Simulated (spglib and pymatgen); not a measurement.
Space group Cmcm (No. 63); a = 3.8667 Å, b = 16.5452 Å, c = 3.8533 Å, α = β = γ = 90.00°

```
atom  site  symmetry       x       y       z
----  ----  --------  ------  ------  ------
Lu      4c       m2m  0.0000  0.1054  0.2500
Si      4c       m2m  0.0000  0.4598  0.2500
Si      4c       m2m  0.5000  0.2500  0.2500
Ni      4c       m2m  0.0000  0.3258  0.2500
```

Describe the stacking of atomic layers parallel to (001) and the surface mesh of an ideal cut.

Surface mesh 3.867 Å × 8.496 Å, angle 103.2°, area 31.99 Å². The stacking repeats (up to a lateral shift) every 3.853 Å. Layers (atoms within 0.1 Å grouped), per mesh:

```csv
layer,height (Å),atoms,gap to next (Å)
1,0.00,Lu Ni Si2,1.93
2,1.93,Lu Ni Si2,1.93
```

Structure: Materials Project mp-973633, relaxed with DFT. Worked out with spglib and pymatgen to 0.01 Å.
